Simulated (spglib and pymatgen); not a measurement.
Space group I4/mmm (No. 139); a = b = 8.3870 Å, c = 4.5577 Å, α = β = γ = 90.00°

| atom | site | symmetry | x | y | z |
|---|---|---|---|---|---|
| Ce | 2a | 4/mmm | 0.0000 | 0.0000 | 0.0000 |
| Mn | 8f | ..2/m | 0.2500 | 0.2500 | 0.2500 |
| Co | 8i | m2m. | 0.0000 | 0.3575 | 0.0000 |
| Co | 8j | m2m. | 0.0000 | 0.2279 | 0.5000 |

Q: Which lines does a powder of this crystal give with Cu Kα1 radiation (λ = 1.54056 Å)?

A: Simulated powder pattern, Cu Kα1, λ = 1.54056 Å (kinematic, ideal powder, no thermal factors, no anomalous dispersion; the 30 strongest lines at most, above 1 %, up to 2θ = 90°):

| 2θ (°) | I/Imax (%) | hkl |
|---|---|---|
| 30.85 | 31 | (211) |
| 33.77 | 13 | (310) |
| 37.72 | 45 | (301) |
| 39.51 | 18 | (002) |
| 43.11 | 61 | (400) |
| 43.65 | 100 | (321) |
| 45.25 | 62 | (202) |
| 45.87 | 9.5 | (330) |
| 48.50 | 13 | (420) |
| 49.00 | 14 | (411) |
| 50.47 | 29 | (222) |
| 52.93 | 7.0 | (312) |
| 55.85 | 5.3 | (510) |
| 62.11 | 7.4 | (332) |
| 62.60 | 6.3 | (440) |
| 63.02 | 6.8 | (521) |
| 64.27 | 8.3 | (422) |
| 64.76 | 9.0 | (530) |
| 66.33 | 3.4 | (213) |
| 70.49 | 6.5 | (303) |
| 70.56 | 5.2 | (512) |
| 71.42 | 5.9 | (611) |
| 74.54 | 19 | (323) |
| 78.59 | 10 | (532) |
| 79.41 | 21 | (631) |
| 80.55 | 17 | (602) |
| 81.00 | 3.9 | (550)+(710) |
| 84.45 | 4.0 | (622) |
| 85.07 | 7.5 | (004) |
| 87.21 | 3.7 | (721) |

The structure is the DFT-relaxed one (GGA, GGA+U or r2SCAN) of Materials Project entry mp-1104214. By spglib and pymatgen, symprec 0.01 Å.
